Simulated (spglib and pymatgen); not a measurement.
## SrP: a form to analyse

Given:

```cif
data_P6Sr6
_chemical_formula_sum 'Sr6 P6'
_space_group_name_H-M_alt 'P 1'
_space_group_IT_number 1
_cell_length_a 8.08554
_cell_length_b 8.08554
_cell_length_c 6.04697
_cell_angle_alpha 90.000
_cell_angle_beta 90.000
_cell_angle_gamma 120.000
loop_
_space_group_symop_operation_xyz
  'x, y, z'
loop_
_atom_site_label
_atom_site_type_symbol
_atom_site_fract_x
_atom_site_fract_y
_atom_site_fract_z
_atom_site_occupancy
Sr1 Sr 0.00000 0.63985 0.50000 1
Sr2 Sr 0.63985 0.00000 0.50000 1
Sr3 Sr 0.36015 0.36015 0.50000 1
Sr4 Sr 0.00000 0.30491 0.00000 1
Sr5 Sr 0.30491 0.00000 0.00000 1
Sr6 Sr 0.69509 0.69509 0.00000 1
P1 P 0.66667 0.33333 0.19072 1
P2 P 0.66667 0.33333 0.80928 1
P3 P 0.33333 0.66667 0.19072 1
P4 P 0.33333 0.66667 0.80928 1
P5 P 0.00000 0.00000 0.68564 1
P6 P 0.00000 0.00000 0.31436 1
```

### Question
Reduce this cell to its standard setting and name the space group.

### Answer
Hexagonal, point group -6m2, Pearson symbol hP12; the primitive cell holds 12 atoms. Sites, in one of the equivalent choices of origin:

Space group P-62m (No. 189); a = b = 8.0855 Å, c = 6.0470 Å, α = β = 90.00°, γ = 120.00°

```csv
atom,site,symmetry,x,y,z
Sr,3g,m2m,0.3601,0.3601,0.5000
Sr,3f,m2m,0.0000,0.3049,0.0000
P,4h,3..,0.3333,0.6667,0.1907
P,2e,3.m,0.0000,0.0000,0.3144
```

Coordinates from mp-7931 of the Materials Project (computed, not measured). By spglib and pymatgen, symprec 0.01 Å.
